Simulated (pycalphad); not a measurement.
# Freezing of Ce-Al alloys with rising Al

All values are pycalphad results on the COST 507 light-alloy database (1999) (1 atm), not direct measurements. These are 1990s assessments: newer ones move some temperatures and phases. Amounts are mole fractions of atoms.

Scheil-Gulliver runs (no diffusion in the solid, steps of 4 K) beside full equilibrium.

| alloy | liquidus (°C) | Scheil, half solid (°C) | Scheil, 80 % solid (°C) | Scheil, invariant end (°C) | liquid left at that end | equilibrium solidus (°C) |
|---|---|---|---|---|---|---|
| Ce-8.85Al (at.%) | 675 | at the invariant end | at the invariant end | 584 | 0.61 | 584 |
| Ce-17.7Al (at.%) | 637 | at the invariant end | at the invariant end | 584 | 0.69 | 584 |
| Ce-35.4Al (at.%) | … | at the invariant end | at the invariant end | … | … | … |

Question: Fill in the missing entries.

Answer: 
- Ce-35.4Al (at.%), liquidus (°C): 826
- Ce-35.4Al (at.%), Scheil, invariant end (°C): 668
- Ce-35.4Al (at.%), liquid left at that end: 0.70
- Ce-35.4Al (at.%), equilibrium solidus (°C): 668
